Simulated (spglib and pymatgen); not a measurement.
Space group P1 (No. 1); a = 7.130 Å, b = 7.315 Å, c = 7.331 Å, α = 88.77°, β = 84.75°, γ = 76.03°

```
atom  site  symmetry       x       y       z
----  ----  --------  ------  ------  ------
Eu      1a         1  0.1507  0.1091  0.5576
Eu      1a         1  0.1608  0.1202  0.0659
Eu      1a         1  0.6389  0.2291  0.3168
Eu      1a         1  0.6263  0.2183  0.8102
Si      1a         1  0.0607  0.7703  0.8334
Si      1a         1  0.8569  0.5672  0.5825
Si      1a         1  0.7736  0.5708  0.9942
Si      1a         1  0.9765  0.7673  0.2479
Si      1a         1  0.3652  0.5653  0.0829
Si      1a         1  0.4710  0.7757  0.7414
Si      1a         1  0.5582  0.7764  0.3322
Si      1a         1  0.2761  0.5612  0.4953
N       1a         1  0.4251  0.6083  0.3025
N       1a         1  0.0430  0.6037  0.4234
N       1a         1  0.5404  0.6170  0.9194
N       1a         1  0.1446  0.7202  0.0525
N       1a         1  0.2613  0.7266  0.6685
N       1a         1  0.7637  0.7287  0.1744
N       1a         1  0.9179  0.6156  0.8008
N       1a         1  0.6416  0.7341  0.5511
O       1a         1  0.4100  0.9955  0.8060
O       1a         1  0.3772  0.3405  0.0712
O       1a         1  0.8286  0.3504  0.0570
O       1a         1  0.3618  0.3462  0.5629
O       1a         1  0.4264  0.9902  0.3152
O       1a         1  0.9586  0.9949  0.8256
O       1a         1  0.8296  0.3522  0.5686
O       1a         1  0.9574  0.9841  0.3138
```

Primitive lattice vectors (Å):
```
 7.1305   0.0000   0.0000
 1.7658   7.0984   0.0000
 0.6707  -0.0052   7.3007
```

Task: Compute the reciprocal basis b1, b2, b3 (a_i·b_j = 2π δ_ij).

Result: rows in 1/Å:
```
 0.8812  -0.2192  -0.0811
 0.0000   0.8852   0.0006
 0.0000   0.0000   0.8606
```

Zone volume 0.6713 Å⁻³.

Task: Reduce the Γ-centred 4×3×3 Monkhorst–Pack mesh by symmetry and time reversal: how many points are left?

Result: 19 of 36.

The structure is the DFT-relaxed one (GGA, GGA+U or r2SCAN) of Materials Project entry mp-560341. Analysis: spglib and pymatgen, 0.01 Å.
